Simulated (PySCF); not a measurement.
Gas-phase reaction: H3SiNH2 ⇌ SiN + 5 H

Method: PySCF energies (xtb for GFN2) plus ideal-gas RRHO corrections (1 bar). † marks an energy on the PBE0/def2-TZVP geometry and frequencies; other levels use their own. Open shells (unrestricted): SiN (multiplicity 2), H (multiplicity 2); the rest are closed-shell singlets. GFN2 has no spin-polarisation term. B3LYP is the form with VWN-RPA correlation. H3SiNH2: computed as isolated molecules; such fragments, hydroxides, amides, oligomers or adducts are transient or little studied in the gas.

PBE0/def2-QZVP† gives ΔH°(298 K) = 1599 kJ.

**Question.** What do PBE/def2-TZVP†, GFN2-xTB, B3LYP/def2-TZVP† give?

**Answer.** PBE/def2-TZVP†: 1547 kJ; GFN2-xTB: 1772 kJ; B3LYP/def2-TZVP†: 1607 kJ. For scale, ΔH°(298 K) is 1599 kJ at this level, 1623 kJ at ωB97M-V/def2-TZVP†, and runs from 1544 to 1772 kJ over the 13 levels computed.
